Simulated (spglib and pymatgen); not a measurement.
The cell below is in an arbitrary setting: basis, origin, orientation and order of atoms are not standard.

```xyz
12
Lattice="6.6749 2.9230 -1.5229 -8.0911 -1.9755 -2.8658 4.0259 10.2406 0.9119" Properties=species:S:1:pos:R:3 pbc="T T T"
Ag    -1.2469     0.9404    -3.6201
Ag     1.2075     4.8410    -3.5699
Ag     7.2661    10.9491    -1.6811
Ag     4.8117     7.0484    -1.7312
Sn     3.2972     9.2111    -0.7756
Sn     0.8428     5.3104    -0.8258
Sn    -5.2157    -0.7976    -2.7146
Sn    -2.7613     3.1030    -2.6644
Tb    -1.7742     6.3611    -2.2795
Tb     1.5632     7.8226    -3.0410
Tb     3.5958     3.6901    -2.0640
Tb     0.2584     2.2286    -1.3025
```

Q: Reduce this cell to its standard setting and name the space group.

A: Hexagonal, point group 6mm, Pearson symbol hP6; the primitive cell holds 6 atoms. Sites, in one of the equivalent choices of origin:

Space group P6₃mc (No. 186); a = b = 4.708 Å, c = 7.444 Å, α = β = 90.00°, γ = 120.00°

| atom | site | symmetry | x | y | z |
|---|---|---|---|---|---|
| Tb | 2a | 3m. | 0.0000 | 0.0000 | 0.2259 |
| Ag | 2b | 3m. | 0.3333 | 0.6667 | 0.0403 |
| Sn | 2b | 3m. | 0.3333 | 0.6667 | 0.4457 |

The structure is the DFT-relaxed one (GGA, GGA+U or r2SCAN) of Materials Project entry mp-31422. Worked out with spglib and pymatgen to 0.01 Å.
